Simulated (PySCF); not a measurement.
Gas-phase reaction: InH3 + C3H4 (propyne) + N2H2 ⇌ In(CH3)2NH2 + HNC

Energies from PySCF, thermal terms from the rigid-rotor harmonic-oscillator model, ideal gas at 1 bar. † marks an energy on the PBE0/def2-TZVP geometry and frequencies. MP2 freezes the core. All species are closed-shell singlets. B3LYP is the form with VWN-RPA correlation. In: scalar-relativistic def2 core potential, no spin-orbit coupling. InH3, In(CH3)2NH2: computed as isolated molecules; such fragments, hydroxides, amides, oligomers or adducts are transient or little studied in the gas. MP2 isn't extrapolated to the basis-set limit.

ωB97M-V/def2-TZVP† gives ΔH°(298 K) = -332 kJ.

Problem. What do MP2/def2-TZVPP†, HF/def2-TZVP†, B3LYP/def2-TZVP† give?

Solution. MP2/def2-TZVPP†: -365 kJ; HF/def2-TZVP†: -307 kJ; B3LYP/def2-TZVP†: -305 kJ. For scale, ΔH°(298 K) is -332 kJ at this level, -330 kJ at ωB97X-V/def2-TZVP†, and runs from -365 to -290 kJ over the 16 levels computed.
